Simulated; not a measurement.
# Habitual settings against a tight run: TiAs (P1, 4 atoms in the cell)

Self-consistent single point.

```xyz
4
Lattice="3.6802 0.0000 0.0000 -1.8401 3.1871 0.0000 0.0000 0.0000 6.0237" Properties=species:S:1:pos:R:3 pbc="T T T"
Ti     0.0316    -0.0095     2.9929
Ti    -0.0248     0.0000     0.0081
As     1.8317     1.0543     4.5386
As     0.0016     2.1423     1.4959
```

Computed with LDA (PW92), default PAW files made with PBE (plane waves).

Base settings: basis.ecutwfc = 30.9 Ry; kpoints.mp_grid.grid = 7 7 4; hamiltonian.xc = lda; hamiltonian.pseudopotentials = {kind: paw} (the program's default PAW files); scf.occupations.method = fermi_dirac; scf.occupations.width = 0.0073 Ry.

Tight run (finer mesh or higher cutoff; not a proven limit): basis.ecutwfc: 30.9 Ry → 43.4 Ry; kpoints.mp_grid.grid: 7 7 4 → 10 10 6; scf.convergence.dr2_threshold: default (1e-07 eV) → 1e-09 eV. It gave Fermi level (on the code's own zero) 12.96 eV; pressure -6.58 GPa; largest force (vector length) 0.392 eV/Å.

Quick runs, as changes from the base:
- A: the base itself
- B: basis.ecutwfc: 30.9 Ry → 18.4 Ry; kpoints.mp_grid.grid: 7 7 4 → 1 1 1; hamiltonian.xc: lda → pbesol [PBEsol]
- C: kpoints.mp_grid.grid: 7 7 4 → 4 4 4; kpoints.mp_grid.shift: default → 0.5 0.5 0.5; scf.convergence.dr2_threshold: default (1e-07 eV) → 0.001 eV
- D: basis.ecutwfc: 30.9 Ry → 18.4 Ry; kpoints.mp_grid.grid: 7 7 4 → 3 3 3; hamiltonian.xc: lda → pbesol; scf.occupations.method: fermi_dirac → gaussian; scf.occupations.width: 0.0073 Ry → 0.01 Ry [PBEsol]
- E: basis.ecutwfc: 30.9 Ry → 21.7 Ry; kpoints.mp_grid.grid: 7 7 4 → 8 8 8; hamiltonian.xc: lda → pbesol; scf.occupations.method: fermi_dirac → gaussian; scf.occupations.width: 0.0073 Ry → 0.01 Ry [PBEsol]
- F: basis.ecutwfc: 30.9 Ry → 18.4 Ry; kpoints.mp_grid.grid: 7 7 4 → 6 6 6; kpoints.mp_grid.shift: default → 0.5 0.5 0.5

Energies are extrapolated to zero smearing width, which holds to low order in the width alone.

Dashes: energy of B, D, E, another energy zero.

† marks runs with another functional, U, potentials or spin treatment: their distance from the tight run is not a convergence error alone.

The count of work is k-points × plane waves × bands × iterations; it is no time. 

Pressures in the table are the program's without its Pulay estimate, at a fixed set of plane waves; the tight run's value above holds the estimate.

The starting cell comes from a database of computed structures (which also holds hypothetical and non-ambient phases and stackings), without a prior relaxation at this level. Its atoms were displaced at random from the sites of space group no. 194. Spin polarisation is off, so a magnetic state, if there is one, cannot be reached. In the base run, with a pressure of about -7 GPa the cell is away from its equilibrium volume at this level.

```csv
run,energy less tight (meV/atom),pressure less tight (GPa),largest miss in a force vector (eV/Å),count of work / tight
A,-0.8,-0.08,0.004,0.15
B†,–,-30.97,2.195,0.0012
C,1.4,0.04,0.022,0.042
D†,–,-46.02,0.067,0.011
E†,–,-7.22,0.017,0.23
F,893.1,-50.91,0.056,0.086
```

Among the runs at the tight run's level, the energy misses run from 0.8 to 893.1 meV/atom.

Keys are those of the program.
